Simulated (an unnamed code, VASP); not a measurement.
## CrPd (1 ML Cr on Pd(001), 1 substrate layers) in two plane-wave programs

Wanted: the spread between two codes on one cell, functional and k mesh.

Program: the unnamed code. Level of theory: plane waves, with VASP 6.6.1 beside it; single point at PBE and single point at PBE, DFT+U. Results are calculated unless marked as measured.

### 1. Set-up

The cell holds 4 atoms: 2 Pd and 2 Cr. Cell: a = 2.753 Å, b = 5.506 Å, c = 15.808 Å, α = 90.0°, β = 90.0°, γ = 90.0°. It derives from CrPd (1 ML Cr on Pd(001), 1 substrate layers), repeated 1×2×1. Pseudomorphic film on a typed substrate lattice, hard-sphere layer spacings, unrelaxed. Vacuum lies along c.

Structure file:

```xyz
4
Lattice="2.7528 0.0000 0.0000 0.0000 5.5055 0.0000 0.0000 0.0000 15.8076" Properties=species:S:1:pos:R:3
Pd    0.0000    0.0000    7.0000
Pd    0.0000    2.7528    7.0000
Cr    1.3764    1.3764    8.8076
Cr    1.3764    4.1292    8.8076
```

### 2. VASP: single point, PBE

A single point gives forces, pressure and levels at one fixed geometry, so differences don't come from the geometry; what else differs is listed under the comparison.

Lines of VASP's logs that name or quote its potential files are left out.

File INCAR:

```
SYSTEM = CrPd
PREC = Normal
ENCUT = 350
EDIFF = 1E-06
NELM = 150
ISMEAR = 1
SIGMA = 0.05
LREAL = .FALSE.
ALGO = Normal
GGA = PE
NBANDS = 25
ISPIN = 2
MAGMOM = 0 0 3 -3
LASPH = .TRUE.
LMAXMIX = 4
LORBIT = 11
LWAVE = .FALSE.
LCHARG = .FALSE.
KPAR = 2
AMIX = 0.2
BMIX = 1E-04
AMIX_MAG = 0.8
BMIX_MAG = 1E-04
NEDOS = 1200
```

File POSCAR:

```
CrPd
1.0
    2.7527670000      0.0000000000      0.0000000000
    0.0000000000      5.5055340000      0.0000000000
    0.0000000000      0.0000000000     15.8076260000
Pd Cr
2 2
Direct
    0.0000000000      0.0000000000      0.4428240000
    0.0000000000      0.5000000000      0.4428240000
    0.5000000000      0.2500000000      0.5571760000
    0.5000000000      0.7500000000      0.5571760000
```

File KPOINTS:

```
Automatic mesh
0
Gamma
8 4 1
0 0 0
```

Potentials, in the order of the species: Pd and Cr (PBE family, release 64).

Run with:

```sh
$ mpirun -np 2 vasp_std
```

Numbers of over 12 decimals in the logs are rounded to 6 here.

What it wrote:

```text
[banner, memory and clock lines left out]
running    2 mpi-ranks, on    1 nodes
 distrk:  each k-point on    1 cores,    2 groups
 distr:  one band on    1 cores,    1 groups

 POSCAR found type information on POSCAR PdCr
 POSCAR found :  2 types and       4 ions
 LDA part: xc-table for (Slater+PW92), standard interpolation
 POSCAR, INCAR and KPOINTS ok, starting setup
 FFT: planning ... GRIDC
 FFT: planning ... GRID_SOFT
 FFT: planning ... GRID
 WAVECAR not read
 entering main loop
       N       E                     dE             d eps       ncg     rms          rms(c)
DAV:   1     0.204431780205E+03    0.20443E+03   -0.89826E+03  1500   0.764E+02
DAV:   2     0.836745257525E+01   -0.19606E+03   -0.17685E+03  1517   0.210E+02
DAV:   3    -0.262535021803E+02   -0.34621E+02   -0.29522E+02  2519   0.801E+01
DAV:   4    -0.287401043605E+02   -0.24866E+01   -0.24021E+01  1728   0.259E+01
DAV:   5    -0.288015897078E+02   -0.61485E-01   -0.61279E-01  1883   0.470E+00    0.155E+01
DAV:   6    -0.343368546453E+02   -0.55353E+01   -0.23252E+01  2367   0.677E+01    0.317E+01
DAV:   7    -0.266172451745E+02    0.77196E+01   -0.33186E+01  2581   0.890E+01    0.967E+00
DAV:   8    -0.257336906323E+02    0.88355E+00   -0.33166E+00  2262   0.185E+01    0.693E+00
DAV:   9    -0.257811551207E+02   -0.47464E-01   -0.14581E-01  2193   0.299E+00    0.580E+00
DAV:  10    -0.259167979094E+02   -0.13564E+00   -0.89421E-01  2319   0.117E+01    0.275E+00
DAV:  11    -0.259203912268E+02   -0.35933E-02   -0.65831E-02  1887   0.221E+00    0.193E+00
DAV:  12    -0.259020434980E+02    0.18348E-01   -0.74368E-02  2339   0.440E+00    0.824E-01
DAV:  13    -0.259034398146E+02   -0.13963E-02   -0.21307E-02  2302   0.143E+00    0.643E-01
DAV:  14    -0.259000294158E+02    0.34104E-02   -0.82712E-03  2350   0.123E+00    0.189E-01
DAV:  16    -0.259001579933E+02   -0.15754E-03   -0.21848E-04  2084   0.173E-01    0.489E-02
DAV:  17    -0.259001791476E+02   -0.21154E-04   -0.44657E-05  2123   0.584E-02    0.252E-02
DAV:  18    -0.259001899646E+02   -0.10817E-04   -0.77207E-06  1802   0.351E-02    0.699E-03
DAV:  19    -0.259001918876E+02   -0.19230E-05   -0.16528E-06  1304   0.100E-02    0.167E-03
DAV:  20    -0.259001918201E+02    0.67565E-07   -0.27467E-07   877   0.500E-03
   1 F= -.25900192E+02 E0= -.25900003E+02  d E =-.566694E-03  mag=    -0.0000
```

Hardware: 2 MPI ranks of AMD EPYC 9R45 (Zen 5), shared host.

Parts of OUTCAR (step 2):

```text
ion  position               nearest neighbor table
   1  0.000  0.000  0.443-   3 2.66   4 2.66   3 2.66   4 2.66   2 2.75   2 2.75
   2  0.000  0.500  0.443-   3 2.66   4 2.66   3 2.66   4 2.66   1 2.75   1 2.75
   3  0.500  0.250  0.557-   1 2.66   2 2.66   1 2.66   2 2.66   4 2.75   4 2.75
   4  0.500  0.750  0.557-   1 2.66   2 2.66   1 2.66   2 2.66   3 2.75   3 2.75

  LATTYP: Found a simple orthorhombic cell.
 ALAT       =     2.7527670000
 B/A-ratio  =     2.0000000000
 C/A-ratio  =     5.7424496879

 Subroutine GETGRP returns: Found  4 space group operations
 (whereof  4 operations were pure point group operations)

The static configuration has the point symmetry C_2v.

 Found     15 irreducible k-points:

   k-points           NKPTS =     15   k-points in BZ     NKDIM =     15   number of bands    NBANDS=     25

   dimension x,y,z NGX =    14 NGY =   28 NGZ =   72
   dimension x,y,z NGXF=    28 NGYF=   56 NGZF=  144

   ENCUT  =  350.0 eV  25.72 Ry    5.07 a.u.   4.20  8.40 24.11*2*pi/ulx,y,z

   NELECT =      32.0000    total number of electrons

 k-points in reciprocal lattice and weights: Automatic mesh
   0.00000000  0.00000000  0.00000000       0.031
   0.12500000  0.00000000  0.00000000       0.062
   0.25000000  0.00000000  0.00000000       0.062
   0.37500000  0.00000000  0.00000000       0.062
   0.50000000  0.00000000  0.00000000       0.031
   0.00000000  0.25000000  0.00000000       0.062
   0.12500000  0.25000000  0.00000000       0.125
   0.25000000  0.25000000  0.00000000       0.125
   0.37500000  0.25000000  0.00000000       0.125
[...]
0.37500000  0.50000000  0.00000000       0.062
   0.50000000  0.50000000  0.00000000       0.031

 average (electrostatic) potential at core
       1 -81.7225       2 -81.7225       3 -49.7825       4 -49.7825

 E-fermi :  -1.5911

 spin component 1
 k-point     1 :       0.0000    0.0000    0.0000
  band No.  band energies     occupation
    ...
     11      -3.0916      1.00000
     12      -2.6369      1.00000
     13      -2.4407      1.00000
     14      -2.3183      1.00000
     15      -2.2302      1.00000
     16      -1.4161     -0.00000
     17      -1.3881     -0.00000
     18      -1.3747     -0.00000
     19      -0.4906      0.00000
     20       0.0421      0.00000
    ...

 k-point     2 :       0.1250    0.0000    0.0000
  band No.  band energies     occupation
    ...
     13      -2.4833      1.00000
     14      -2.1425      1.00000
     15      -2.0922      1.00000
     16      -1.7720      1.00000
     17      -1.6928      1.00716
     18      -0.9361     -0.00000
     19       0.0807      0.00000
     20       0.3082      0.00000
     21       0.5701      0.00000
     22       0.7725      0.00000
    ...

 k-point     3 :       0.2500    0.0000    0.0000
  band No.  band energies     occupation
    ...
     12      -2.8978      1.00000
     13      -2.5108      1.00000
     14      -2.2790      1.00000
     15      -2.1150      1.00000
     16      -1.6880      1.00971
     17      -1.1450     -0.00000
     18      -0.0329      0.00000
     19       0.3094      0.00000
     20       0.3458      0.00000
     21       0.8394      0.00000
    ...

 k-point     4 :       0.3750    0.0000    0.0000
  band No.  band energies     occupation
    ...
     11      -2.7890      1.00000
     12      -2.5222      1.00000
     13      -2.2560      1.00000
     14      -2.0754      1.00000
     15      -1.6757      1.01888
     16      -1.5132     -0.02505
     17      -0.4240      0.00000
     18       0.2029      0.00000
     19       0.3195      0.00000
     20       1.0320      0.00000
    ...

 k-point     5 :       0.5000    0.0000    0.0000
  band No.  band energies     occupation
    ...
     10      -2.7276      1.00000
     11      -2.7123      1.00000
     12      -2.2428      1.00000
     13      -1.9943      1.00000
     14      -1.8788      1.00000
     15      -1.2009     -0.00000
     16      -0.2926      0.00000
     17      -0.1749      0.00000
     18      -0.0327      0.00000
     19       0.1526      0.00000
    ...

 k-point     6 :       0.0000    0.2500    0.0000
  band No.  band energies     occupation
    ...
     12      -2.8569      1.00000
     13      -2.4763      1.00000
     14      -2.4473      1.00000
     15      -2.3546      1.00000
     16      -1.9395      1.00000
     17      -1.4537     -0.00036
     18      -1.3197     -0.00000
     19      -0.7170     -0.00000
     20      -0.2826      0.00000
     21       0.4698      0.00000
    ...

  Total       -0.1474888     -2.5231166     -1.1638270      0.0000000      0.0000000      0.0000000
  in kB       -0.9863571    -16.8737785     -7.7832941      0.0000000      0.0000000      0.0000000
  external PRESSURE =      -8.5478099 kB  Pullay stress =       0.0000000 kB

  energy-cutoff  :      350.00
  volume of cell :      239.57
      direct lattice vectors                 reciprocal lattice vectors
     2.752767000  0.000000000  0.000000000     0.363270847  0.000000000  0.000000000
     0.000000000  5.505534000  0.000000000     0.000000000  0.181635424  0.000000000
     0.000000000  0.000000000 15.807626000     0.000000000  0.000000000  0.063260606

 POSITION                                       TOTAL-FORCE (eV/Angst)
 -----------------------------------------------------------------------------------
      0.00000      0.00000      7.00000        -0.000000      0.000000      0.251906
      0.00000      2.75277      7.00000        -0.000000      0.000000      0.251906
      1.37638      1.37638      8.80763         0.000000     -0.000000     -0.251906
      1.37638      4.12915      8.80763         0.000000     -0.000000     -0.251906
 -----------------------------------------------------------------------------------
    total drift:                                0.000000      0.000000      0.004472

  FREE ENERGIE OF THE ION-ELECTRON SYSTEM (eV)
  ---------------------------------------------------
  free  energy   TOTEN  =       -25.9001918201 eV

  energy  without entropy=      -25.8996251261  energy(sigma->0) =      -25.90000292

 total charge
# of ion       s       p       d       tot
------------------------------------------
    1        0.518   0.346   8.545   9.409
    2        0.518   0.346   8.545   9.409
    3        0.413   0.351   4.207   4.971
    4        0.413   0.351   4.207   4.971
--------------------------------------------------
tot          1.862   1.394  25.504  28.759

 magnetization (x)
# of ion       s       p       d       tot
------------------------------------------
    1        0.000   0.000   0.000   0.000
    2        0.000   0.000   0.000   0.000
    3        0.078   0.067   3.426   3.571
    4       -0.078  -0.067  -3.426  -3.571
--------------------------------------------------
tot          0.000   0.000   0.000   0.000

[... 1 further part left out ...]
```

The data set Cr keeps the semicore shell frozen, which is cheaper and a little less accurate.

### 3. The unnamed code: single point, PBE

The unnamed code runs on its default PAW (the set named soft_2) files.

The same cell, functional, mesh and smearing now go to the unnamed code, which takes its cutoff from its data sets.

File input.yaml:

```yaml
crystal:
  lattice:
    - [2.752767, 0.0, 0.0]
    - [0.0, 5.505534, 0.0]
    - [0.0, 0.0, 15.807626]
  atoms:
    - { symbol: Pd, position: [0.0, 0.0, 0.442824] }
    - { symbol: Pd, position: [0.0, 0.5, 0.442824] }
    - { symbol: Cr, position: [0.5, 0.25, 0.557176], spin: 3.0 }
    - { symbol: Cr, position: [0.5, 0.75, 0.557176], spin: -3.0 }
hamiltonian:
  xc: pbe
  pseudopotentials: { kind: paw }
magnetization:
  spin_polarized: true
kpoints:
  mp_grid: { grid: [8, 4, 1] }
scf:
  occupations: { method: methfessel_paxton, width: 0.05 }
  n_extra_bands: 10
output:
  forces: true
  eigenvalues: true
  write_density: true
  write_potential: true
  elf: true
  volumetric_format: npy
```

Run with:

```sh
$ dft run input.yaml --threads 2 --pin off --max-ram 4608MiB --backend cpu --events-out ev --progress --plain --runs-dir out
```

What it wrote:

```text
scf.n_extra_bands = 10 over 32 filled bands (N_el = 64.0): the run solves 42 bands
Engine: dft, aarch64-unknown-linux-gnu
Pseudopotentials: kind: paw
Pseudopotential: Pd, paw, valence charge 18, recommended cutoff 420 eV (normal), Pd.paw
Pseudopotential: Cr, paw, valence charge 14, recommended cutoff 420 eV (normal), Cr.paw
Functional definition: PBE
  parameter kappa = 0.804
  parameter beta = 0.066725
  exchange = pbe_x(kappa = kappa, mu = beta*pi^2/3)
  correlation = pbe_c(beta = beta)
Crystal: 4 atoms, lattice volume = 239.572 Å³
Basis set: ecut = 420 eV, 4703 PW (Γ), exchange–correlation on 40×80×216 points (8 copies of the dense FFT grid, shifted against one another)
Bands: 42, of which v1, the nominal top of the filled ones, is band 32 counted from 1 (31 counted from 0)
Symmetry: 4 space group operations
Space group: Pmm2 (ITA 25), of the structure as read, at distance tolerance 6.2e-5 Å
Magnetic group: BNS 25.62 (UNI 160), of the structure as read, at distance tolerance 6.2e-5 Å
k-points: 15 of 32
Non-local potential: Pd, projectors of the file, l = 0: 2, l = 1: 2, l = 2: 2, l = 3: 1
Non-local potential: Cr, projectors of the file, l = 0: 3, l = 1: 2, l = 2: 3, l = 3: 1
PAW form: soft (Blöchl's): semilocal exchange-correlation on the pseudo side does not see the compensation charge
PAW one-centre angular grid: Pd, 590 points (default); XC on 64 Gauss nodes
PAW one-centre angular grid: Cr, 590 points (default); XC on 64 Gauss nodes
Initial density: superposition of atomic densities (neutral atoms: chi_scale 0, normalization atom)
Starting moments: Σ|m| = 6 μB on 2 of 4 sites
Starting magnetic order: antiferromagnet; a translation exchanges its spin sublattices: spin-degenerate at every k-point
Initial wavefunctions: pseudopotential atomic-orbital guess
Functional: x = pbe(κ = 0.804, μ = 0.219515), c = pbe(β = 0.066725)
SCF iter   1: F=—  HF=-20702.438661 eV  |F-HF|=—  |Δ(HF+E_count)|=         —  Δρ=4.73e-2 (↑4.73e-2 ↓4.73e-2)  dr2=4.06e1  dr2_m=2.95e-1  M=0.000 μB ∫|m|=5.239 μB  β_m=0.30  ethr=3.10e-3  ⟨swp⟩=8.9  Hψ=2904  notcnv=0
Mixer restart at iter 1: flushing history
preconditioner: auto → Resta (q_TF=auto, 2.190 Å⁻¹)  ε∞=10.6  [insulator: Δε(μ)=0.066 eV  Ē_g=4.387 eV  σ=0.050 eV  W_gap=0.62  n_scr=28 (ndim 8)  ℏωp=13.6 eV  f_vac=0.649  D(μ)=4.54/eV (n_scr^D=22)  ε∞_Penn≈10.6  vacuum switching on, ρ_ref=1.4e-3 e/Å³]
spin=Collinear: Resta preconditioning applied to the charge; magnetization (m = ρ↑ − ρ↓) channel mixes plain (no charge-response kernel on spin).
SCF iter   2: F=—  HF=-20697.788624 eV  |F-HF|=—  |Δ(HF+E_count)|=    4.65e0  Δρ=2.47e-2 (↑2.47e-2 ↓2.47e-2)  dr2=3.88e0  dr2_m=7.62e-1  M=0.000 μB ∫|m|=7.014 μB  β_m=0.30  ethr=3.10e-3  ⟨swp⟩=3.1  Hψ=1635  notcnv=0  defer=32
preconditioner: auto → LDOS  [metal: Δε(μ)=0.014 eV  Ē_g=5.087 eV  σ=0.050 eV  W_gap=0.15  n_scr=28 (ndim 8)  ℏωp=13.6 eV  f_vac=0.646  D(μ)=8.41/eV (n_scr^D=54)]
spin=Collinear: LDOS preconditioning applied to the charge; magnetization (m = ρ↑ − ρ↓) channel mixes plain (no charge-response kernel on spin).
SCF iter   3: F=—  HF=-20697.512532 eV  |F-HF|=—  |Δ(HF+E_count)|=   2.76e-1  Δρ=2.08e-2 (↑2.08e-2 ↓2.08e-2)  dr2=1.04e0  dr2_m=7.73e-1  M=0.000 μB ∫|m|=7.352 μB  β_m=0.39  ethr=3.10e-3  ⟨swp⟩=2.3  Hψ=1006  notcnv=0  defer=32
SCF iter   4: F=—  HF=-20697.586904 eV  |F-HF|=—  |Δ(HF+E_count)|=   7.44e-2  Δρ=1.03e-2 (↑1.03e-2 ↓1.03e-2)  dr2=3.77e-1  dr2_m=1.72e-1  M=0.000 μB ∫|m|=7.564 μB  β_m=0.59  ethr=1.63e-3  ⟨swp⟩=2.0  Hψ=821  notcnv=0  defer=32
SCF iter   5: F=—  HF=-20697.599884 eV  |F-HF|=—  |Δ(HF+E_count)|=   1.30e-2  Δρ=2.77e-3 (↑2.77e-3 ↓2.77e-3)  dr2=4.59e-2  dr2_m=1.01e-2  M=0.000 μB ∫|m|=7.954 μB  β_m=0.54  ethr=5.89e-4  ⟨swp⟩=2.4  Hψ=1112  notcnv=0  defer=32
SCF iter   6: F=—  HF=-20697.594690 eV  |F-HF|=—  |Δ(HF+E_count)|=   5.19e-3  Δρ=6.25e-4 (↑6.25e-4 ↓6.25e-4)  dr2=3.62e-3  dr2_m=5.59e-4  M=0.000 μB ∫|m|=7.909 μB  β_m=0.62  ethr=7.16e-5  ⟨swp⟩=2.0  Hψ=983  notcnv=0  defer=32
SCF iter   7: F=—  HF=-20697.594765 eV  |F-HF|=—  |Δ(HF+E_count)|=   7.54e-5  Δρ=1.70e-4 (↑1.70e-4 ↓1.70e-4)  dr2=8.30e-5  dr2_m=3.46e-5  M=0.000 μB ∫|m|=7.908 μB  β_m=0.68  ethr=5.66e-6  ⟨swp⟩=2.0  Hψ=756  notcnv=0  defer=32
SCF iter   8: F=—  HF=-20697.594786 eV  |F-HF|=—  |Δ(HF+E_count)|=   2.12e-5  Δρ=6.94e-5 (↑6.94e-5 ↓6.94e-5)  dr2=8.10e-5  dr2_m=1.59e-6  M=0.000 μB ∫|m|=7.908 μB  β_m=0.68  ethr=1.30e-7  ⟨swp⟩=3.0  Hψ=1218  notcnv=0  defer=32
SCF iter   9: F=—  HF=-20697.591983 eV  |F-HF|=—  |Δ(HF+E_count)|=         —  Δρ=1.54e-4 (↑1.54e-4 ↓1.54e-4)  dr2=6.13e-5  dr2_m=2.48e-5  M=0.000 μB ∫|m|=7.913 μB  β_m=0.68  ethr=1.27e-7  ⟨swp⟩=1.3  Hψ=638  notcnv=0  defer=32
Mixer restart at iter 9: flushing history
iteration 9: the input's own smearing fills from here on; a Gaussian of 0.05 eV has filled iterations ahead of it
SCF iter  10: F=—  HF=-20697.591978 eV  |F-HF|=—  |Δ(HF+E_count)|=   5.24e-6  S|Δr|=    0.00e0  Δρ=4.37e-5 (↑4.37e-5 ↓4.37e-5)  dr2=3.32e-6  dr2_m=2.56e-6  M=0.000 μB ∫|m|=7.913 μB  β_m=0.77  ethr=9.58e-8  ⟨swp⟩=2.0  Hψ=905  notcnv=0  defer=32
SCF iter  11: F=—  HF=-20697.591983 eV  |F-HF|=—  |Δ(HF+E_count)|=   5.64e-6  S|Δr|=    0.00e0  Δρ=1.97e-5 (↑1.97e-5 ↓1.97e-5)  dr2=1.54e-6  dr2_m=4.55e-7  M=0.000 μB ∫|m|=7.913 μB  β_m=0.80  ethr=5.18e-9  ⟨swp⟩=2.0  Hψ=1030  notcnv=0  defer=32
SCF iter  12: F=—  HF=-20697.591984 eV  |F-HF|=—  |Δ(HF+E_count)|=   5.93e-7  S|Δr|=    0.00e0  Δρ=1.02e-5 (↑1.02e-5 ↓1.02e-5)  dr2=5.34e-7  dr2_m=1.25e-7  M=0.000 μB ∫|m|=7.912 μB  β_m=0.81  ethr=2.41e-9  ⟨swp⟩=2.0  Hψ=951  notcnv=0  defer=32
SCF iter  13: F=—  HF=-20697.591984 eV  |F-HF|=—  |Δ(HF+E_count)|=   5.14e-8  S|Δr|=    0.00e0  Δρ=4.57e-6 (↑4.57e-6 ↓4.57e-6)  dr2=1.80e-7  dr2_m=1.90e-8  M=0.000 μB ∫|m|=7.912 μB  β_m=0.90  ethr=8.35e-10  ⟨swp⟩=2.3  Hψ=875  notcnv=0  defer=32
SCF iter  14: F=-20697.591984 eV  HF=-20697.591984 eV  |F-HF|=1.73e-8  |Δ(HF+E_count)|=   1.09e-7  S|Δr|=    0.00e0  Δρ=2.06e-6 (↑2.06e-6 ↓2.06e-6)  dr2=6.56e-8  dr2_m=1.25e-9  M=0.000 μB ∫|m|=7.912 μB  ethr=1.56e-10  ⟨swp⟩=18.1  Hψ=4361  notcnv=0
SCF 1 converged in 14 iterations: F = -20697.591984 eV  dr2 = 6.56e-8
  greatest PAW one-centre occupation: 1.000 electrons in one spin orbital (limit 2), on the Cr atom at site 3 (counted from 0), in its partial waves of l = 0
WARN: The output density's exchange-correlation potential varies sharply where the density is thin. Do not read a vacuum level from v_tot or v_xc, or from such a field of the output density. On a cell that repeats whose density bears no net charge and no dipole along the vacuum's axis use v_es (v_loc + v_h of the components); under efield.dipole_correction with no amplitude use v_es + v_field, which holds any externa [...]
this state was not tested for a lower state beside it, because cold or Methfessel-Paxton smearing, or corrected tetrahedra, fill the levels in a way that the test cannot read (fill_not_monotonic; see scf.lower_state_search)
SCF converged after 14 iterations
Magnetization: 0.0000 μB (32.0000 up, 32.0000 down)
Absolute magnetization: 7.9265 μB (∫|ρ↑−ρ↓|, with the PAW one-centre terms)
Spin contamination: 3.9330 ħ² per cell (⟨S²⟩ above its minimum at these occupations)
Per-site moments (μB) at R_I (Å): [(1.4361524353524447e-16, 1.095760), (-1.7239686721757396e-16, 1.095760), (3.360882, 1.095760), (-3.360882, 1.095760)]
Free energy (F): -20697.591984 eV
Harris-Foulkes:  -20697.591984 eV  (|F-HF|=1.73e-8)
Internal energy: -20697.591463 eV  (E = F + TS)
E sigma→0 (E₀):  -20697.591854 eV
Entropy (-TS):   -0.000521 eV (-0.130 meV/atom)
Fermi energy:    0.788544 eV
Step filling:    the computed levels leave a gap of 0.0007 eV = 0.0 smearing widths at the electron count; against every level under it full and every level over it empty, smearing changes F+E_penalty+E_count by -1.193 meV and its σ→0 estimate by -1.063 meV
--- Per-component energies (eV) ---
  E_band       = -1739.555063
  E_kinetic    = 1709.471800
  E_local      = -46511.275460  (includes V_loc(G=0)·N_el)
  E_nonlocal   = 603.537509
  E_hartree    = 22190.841152
  E_xc         = -610.323235
  E_vxc        = -770.600645  (∫ρ·V_xc dr)
  E_paw        = -9900.244659  (= ΣΔE_a)
  E_vpaw       = -1152.373540  (= ΣTr[D̂ρ^β])
  E_aug_tail   = 0.001219  (compensation charges beyond the density's cutoff)
  E_ewald      = 11820.400211
  E_smearing   = -0.000521  (= −TS)
  E_closure    = -0.000000  (closes the sum)
  Σ components = -20697.591984   (vs F -20697.591984, Δ=0.00e0)
--- Forces (eV/Å), atoms counted from 1 ---
  atom   1  Pd     0.00000000    -0.00000003     0.23531311
  atom   2  Pd     0.00000000     0.00000003     0.23531311
  atom   3  Cr     0.00000000     0.00000000    -0.23532550
  atom   4  Cr     0.00000000     0.00000000    -0.23532551
  max |Σ_I F_I| component: 2.48e-5 eV/Å
--- Band table (eV; the first three rows and the last of 30) ---
  k-point 0 ↑: bands = [... 28 lower, -0.0761, 0.0520, 0.1360, 0.9700, 0.9798, 1.0239, 1.8768, 2.4022, ... 6 higher]
  k-point 1 ↑: bands = [... 28 lower, -0.1048, -0.0816, 0.0114, 0.4248, 0.9445, 1.0774, 1.6477, 2.0838, ... 6 higher]
  k-point 2 ↑: bands = [... 28 lower, -0.4905, -0.2531, 0.0585, 0.5885, 0.9344, 1.0999, 1.4028, 1.8399, ... 6 higher]
  k-point 14 ↓: bands = [... 28 lower, 0.2529, 0.2969, 0.6601, 1.5814, 2.2196, 2.3931, 2.7118, 3.4543, ... 6 higher]
```

Elapsed: 22 s, on 2 threads of Arm Neoverse N1, shared host; peak memory 0.57 GiB.

Reading the cycles: dr2 is the Hartree energy of the density residual (eV), the measure of convergence; HF is the Harris–Foulkes estimate of the energy, which meets the free energy F at convergence.

[end of part 1 of 2]

[Lines on the potential files, build, host, timing and source positions are cut from VASP's logs without a mark.]

[Logs are printed without paths, hosts, clocks, repeated set-up lines and the standing remarks that a program may print on its own settings, such as how far it seeks lower states.]

[Hosts, paths, dates, database ids (printed as entryN), source tags and the programs' standing remarks are cut or masked in the printed files.]
